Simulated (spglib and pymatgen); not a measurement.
NdB$_{2}$Ru$_{3}$ in P6/mmm

Space group P6/mmm (No. 191); a = 5.5708 Å, b = 5.5708 Å, c = 3.0489 Å, α = 90.00°, β = 90.00°, γ = 120.00°

| atom | site | symmetry | x | y | z |
|---|---|---|---|---|---|
| Nd | 1a | 6/mmm | 0.0000 | 0.0000 | 0.0000 |
| B | 2c | -6m2 | 0.3333 | 0.6667 | 0.0000 |
| Ru | 3g | mmm | 0.5000 | 0.5000 | 0.5000 |

Problem. Do the factor-group analysis of the Γ-point phonons.

Solution. Point group 6/mmm, 6 atoms in the primitive cell, 18 modes. Γ = B1g + E2g + 3A2u + B1u + B2u + 4E1u + E2u. Acoustic: A2u + E1u. IR active: 2A2u + 3E1u. Raman active: E2g. Silent: B1g + B1u + B2u + E2u. (Labels as in phonopy's character tables, standard setting.)

Structure: Materials Project mp-7099, relaxed with DFT. (spglib and pymatgen; tolerance 0.01 Å.)
